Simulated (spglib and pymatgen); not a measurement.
**Eu(NiAs)2 in I4/mmm**

Space group I4/mmm (No. 139); a = b = 4.087 Å, c = 10.127 Å, α = β = γ = 90.00°

```json
[
 {"atom": "Eu", "site": "2a", "symmetry": "4/mmm", "x": "0.0000", "y": "0.0000", "z": "0.0000"},
 {"atom": "Ni", "site": "4d", "symmetry": "-4m2", "x": "0.0000", "y": "0.5000", "z": "0.2500"},
 {"atom": "As", "site": "4e", "symmetry": "4mm", "x": "0.0000", "y": "0.0000", "z": "0.3646"}
]
```

Question: How many optical modes are there at Γ, of which symmetry, and which show in IR and Raman spectra?

Answer: Point group 4/mmm, 5 atoms in the primitive cell, 15 modes. Γ = A1g + B1g + 2Eg + 3A2u + 3Eu. Acoustic: A2u + Eu. IR active: 2A2u + 2Eu. Raman active: A1g + B1g + 2Eg. Silent: none. (Labels as in phonopy's character tables, standard setting.)

Question: Which tensor components does the point group allow?

Answer: 
| Quantity | Value |
|---|---|
| Point group | 4/mmm |
| Centre of inversion | yes |
| Chiral (Sohncke) group | no |
| Spontaneous polarisation | forbidden |
| Dielectric tensor | 2 independent; non-zero ε11, ε22, ε33 |
| Piezoelectric tensor | all zero |
| Elastic tensor | 6 independent; non-zero C11, C12, C13, C22, C23, C33, C44, C55, C66 |

(Cartesian frame: a along x, b in the xy plane; Voigt indices.)

Coordinates from mp-6992 of the Materials Project (computed, not measured). Worked out with spglib and pymatgen to 0.01 Å.
